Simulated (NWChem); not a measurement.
```json
[
 {"": "A", "SMILES": "C=C/C=N/C=O", "formula": "C4H5NO", "geometry optimised at": "PBE0/def2-SVP"},
 {"": "B", "SMILES": "[CH3][In]([OH])[Cl]", "formula": "CH4ClInO", "geometry optimised at": "PBE0/def2-SVP"},
 {"": "C", "SMILES": "F[Si](F)(Cl)S", "formula": "SiHSClF2", "geometry optimised at": "PBE-D3(BJ)/def2-SVP"},
 {"": "D", "SMILES": "C=[CH][SnH2][CH3]", "formula": "C3H8Sn", "geometry optimised at": "PBE0/def2-SVP"}
]
```

**Question.** Rank by dipole moment, lowest first, as NWChem gives it at Hartree-Fock/def2-SVP; def2 core potentials past Kr. Flexible species stand in one conformer each, which need not be the lowest.

**Answer.** D (0.72 D), C (2.04 D), B (2.29 D), A (3.66 D)
